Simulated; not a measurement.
Bond stretch in GeB (cation, charge +1), lowest triplet found (which spin is the ground state isn't settled by this scan).

CASSCF(6,8)/aug-cc-pVDZ.

The active space was taken from AVAS on the full valence shells. The lowest solution found at each distance is kept, so the active orbitals can change their character along the curve. Natural occupation numbers of the active orbitals:

```
R / Å                              occupations
-----  ---------------------------------------
2.07   1.96 1.89 1.00 0.98 0.05 0.05 0.03 0.03
2.14   1.96 1.89 1.00 0.98 0.06 0.05 0.04 0.03
2.22   1.96 1.88 1.00 0.98 0.06 0.05 0.04 0.04
2.29   1.96 1.88 1.00 0.97 0.06 0.05 0.04 0.04
2.44   1.96 1.88 0.99 0.97 0.07 0.05 0.05 0.04
2.55   1.96 1.88 0.99 0.98 0.07 0.05 0.05 0.04
2.78   1.95 1.87 0.99 0.98 0.07 0.06 0.05 0.04
3.00   1.95 1.87 0.99 0.99 0.06 0.06 0.05 0.03
3.29   1.95 1.87 0.99 0.99 0.06 0.06 0.04 0.03
3.59   1.95 1.87 1.00 1.00 0.06 0.06 0.03 0.03
4.02   1.95 1.88 1.00 1.00 0.06 0.06 0.03 0.03
4.48   1.94 1.89 1.00 1.00 0.06 0.06 0.03 0.03
5.07   1.94 1.89 1.00 1.00 0.06 0.06 0.03 0.03
5.98   1.94 1.89 1.00 1.00 0.05 0.05 0.03 0.03
6.92   1.94 1.89 1.00 1.00 0.05 0.05 0.03 0.03
```

The scan ran from 1.47 to 6.92 Å; beyond the distances shown full CI changes its symmetry label.
